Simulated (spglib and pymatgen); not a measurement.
## Sm3(CoGe2)2 structure problem

```
CELL_PARAMETERS angstrom
      5.48421    -2.07214     0.00000
      5.48421     2.07214     0.00000
     -2.49848     0.00000     7.71620
ATOMIC_POSITIONS crystal
  Sm 0.38077 0.38077 0.30948
  Sm 0.61923 0.61923 0.69052
  Sm 0.00000 0.00000 0.00000
  Co 0.69667 0.69667 0.37246
  Co 0.30333 0.30333 0.62754
  Ge 0.28935 0.28935 0.91827
  Ge 0.71065 0.71065 0.08173
  Ge 0.89360 0.89360 0.60287
  Ge 0.10640 0.10640 0.39713
```

### Question
Give the reciprocal lattice vectors (with 2π) and the volume of the Brillouin zone.

### Answer
rows in 1/Å:
```
 0.5728  -1.5161   0.1855
 0.5728   1.5161   0.1855
 0.0000   0.0000   0.8143
```

Zone volume 1.414 Å⁻³.

### Question
How many irreducible k-points remain of a Γ-centred 11×11×6 mesh, with time reversal?

### Answer
204 of 726.

Structure: Materials Project mp-567997, relaxed with DFT. By spglib and pymatgen, symprec 0.01 Å.
